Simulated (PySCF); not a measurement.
Gas-phase reaction: 3 AlHCl2 + C3H6 (propylene) → 3 Al(CH3)Cl2

Method: PySCF energies plus ideal-gas RRHO corrections (1 bar). † marks an energy on the PBE0/def2-TZVP geometry and frequencies; other levels use their own. 6-31G* has spherical d functions here. All species are closed-shell singlets. B3LYP is the form with VWN-RPA correlation. Methyl groups turn as free rotors in Al(CH3)Cl2. AlHCl2, Al(CH3)Cl2: computed as isolated molecules; such fragments, hydroxides, amides, oligomers or adducts are transient or little studied in the gas. The harmonic model lacks anharmonicity and excited electronic states, which grow with temperature; levels with a mode under 35 cm⁻¹ are left out. Internal rotation in C3H6 (propylene) is treated as a harmonic vibration of one conformer, which makes the entropy rough.

ΔH° and ΔS° at 298 K: B3LYP/6-31G* -212 kJ, -129 J/K; BLYP/def2-TZVP† -198 kJ, -128 J/K; PBE/def2-TZVP† -231 kJ, -128 J/K; PBE0/def2-QZVP† -241 kJ, -128 J/K.

Question: With the heat capacities included, give log10 K (1 bar) at 500, 1200, 1400, 1800, 2000 K from B3LYP/6-31G*, BLYP/def2-TZVP†, PBE/def2-TZVP†, PBE0/def2-QZVP†.

Answer: 
| T (K) | B3LYP/6-31G* | BLYP/def2-TZVP† | PBE/def2-TZVP† | PBE0/def2-QZVP† |
|---|---|---|---|---|
| 500 | 15.5 | 14.0 | 17.5 | 18.6 |
| 1200 | 2.6 | 2.0 | 3.5 | 3.9 |
| 1400 | 1.2 | 0.8 | 2.0 | 2.4 |
| 1800 | -0.5 | -0.8 | 0.1 | 0.4 |
| 2000 | -1.2 | -1.4 | -0.6 | -0.3 |
